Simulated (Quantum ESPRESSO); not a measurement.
BaSnO₃, space group Pm-3m (No. 221):

```yaml
crystal:
  lattice:
    - [4.14347, 0.00000, 0.00000]
    - [0.00000, 4.14347, 0.00000]
    - [0.00000, 0.00000, 4.14347]
  atoms:
    - { symbol: Ba, position: [0.50000, 0.50000, 0.50000] }
    - { symbol: Sn, position: [0.00000, 0.00000, 0.00000] }
    - { symbol: O, position: [0.00000, 0.50000, 0.00000] }
    - { symbol: O, position: [0.50000, 0.00000, 0.00000] }
    - { symbol: O, position: [0.00000, 0.00000, 0.50000] }
```
The geometry is a computed Materials Project entry, not a measured one. It is BaSnO3 in Pm-3m. Stability against distortions was not tested.

```csv
site,Wyckoff letter,site symmetry
Ba,b,m-3m
Sn,a,m-3m
O,d,4/mmm
```

Cores are frozen. Against all-electron runs on small test molecules, this scheme's |Vzz| missed by −2 to +6 % on O.

Problem. Where does symmetry force the field gradient to vanish or to be axial, and what does a PBE PAW density (pw.x of a modified build of Quantum ESPRESSO, JTH datasets) with the all-electron reconstruction of Petrilli and co-workers give?

Solution. 
```csv
site,by symmetry,Vzz (a.u.),η_Q
Ba,vanishes (cubic site),0,–
Sn,vanishes (cubic site),0,–
O,"axial, η = 0 (an axis of order 3 or more)",1.117,0.00
```
